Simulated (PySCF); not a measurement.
Gas-phase reaction: 2 SiHF + Si2H6 + 2 F ⇌ 4 SiH2F

Energies from PySCF, thermal terms from the rigid-rotor harmonic-oscillator model, ideal gas at 1 bar. † marks an energy on the PBE0/def2-TZVP geometry and frequencies; other levels use their own. MP2 and CCSD(T) freeze the core. 6-31G* has spherical d functions here. Open shells (unrestricted): F (multiplicity 2, electronic degeneracy 6), SiH2F (multiplicity 2); the rest are closed-shell singlets. Spin-orbit splitting is ignored; it lowers the true energy and changes the entropy of F. SiHF, SiH2F: computed as isolated molecules; such fragments, hydroxides, amides, oligomers or adducts are transient or little studied in the gas. MP2 isn't extrapolated to the basis-set limit; its ΔH°(298 K) is -641.9 kJ in def2-SVP and -718.2 kJ in def2-TZVPP. CCSD(T) isn't extrapolated to the basis-set limit; its ΔH°(298 K) is -548.0 kJ in def2-SVP and -621.8 kJ in def2-TZVPP. The harmonic model lacks anharmonicity and excited electronic states, which grow with temperature; levels with a mode under 35 cm⁻¹ are left out. Internal rotation in Si2H6 is treated as a harmonic vibration of one conformer, which makes the entropy rough.

```
level               ΔE electronic, kJ  ΔH°(298 K), kJ  ΔS°(298 K), J/K  ΔG°(1400 K), kJ
------------------  -----------------  --------------  ---------------  ---------------
CCSD(T)/def2-SVP†                -554            -548              -74             -427
HF/6-31G*                        -506            -498              -73             -377
M06-2X/def2-TZVP†                -686            -679              -74             -559
MP2/def2-SVP†                    -648            -642              -74             -521
MP2/def2-TZVPP†                  -724            -718              -74             -598
PBE/def2-SVP                     -664            -659              -73             -539
PBE/def2-TZVP†                   -697            -691              -74             -570
PBE0/def2-SVP†                   -621            -615              -74             -494
LDA/def2-TZVP†                   -794            -788              -74             -667
ωB97M-V/def2-TZVP†               -616            -610              -74             -490
ωB97X-V/def2-TZVP†               -644            -637              -74             -517
```
ΔH° is lowest at LDA/def2-TZVP† and highest at HF/6-31G*. No reference value is set beside these.
